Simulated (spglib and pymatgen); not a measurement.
CeIn$_{2}$Rh in Cmcm

```cif
data_Ce4In8Rh4
_chemical_formula_sum 'Ce4 In8 Rh4'
_space_group_name_H-M_alt 'Cmcm'
_space_group_IT_number 63
_space_group_name_Hall '-C 2c 2'
_cell_length_a 4.42193
_cell_length_b 10.06195
_cell_length_c 8.21319
_cell_angle_alpha 90.000
_cell_angle_beta 90.000
_cell_angle_gamma 90.000
loop_
_atom_site_label
_atom_site_type_symbol
_atom_site_symmetry_multiplicity
_atom_site_Wyckoff_symbol
_atom_site_fract_x
_atom_site_fract_y
_atom_site_fract_z
_atom_site_occupancy
Ce1 Ce 4 c 0.00000 0.06584 0.25000 1
In1 In 8 f 0.00000 0.35663 0.05026 1
Rh1 Rh 4 c 0.00000 0.21385 0.75000 1
```

Task: Describe the stacking of atomic layers parallel to (001) and the surface mesh of an ideal cut.

Result: Surface mesh 4.422 Å × 5.495 Å, angle 113.7°, area 22.25 Å². The stacking repeats (up to a lateral shift) every 8.213 Å. Layers (atoms within 0.1 Å grouped), per mesh:

```csv
layer,height (Å),atoms,gap to next (Å)
1,0.00,Ce Rh,1.64
2,1.64,In,0.83
3,2.47,In,1.64
4,4.11,Ce Rh,1.64
5,5.75,In,0.83
6,6.57,In,1.64
```

Structure: Materials Project mp-1206576, relaxed with DFT. By spglib and pymatgen, symprec 0.01 Å.
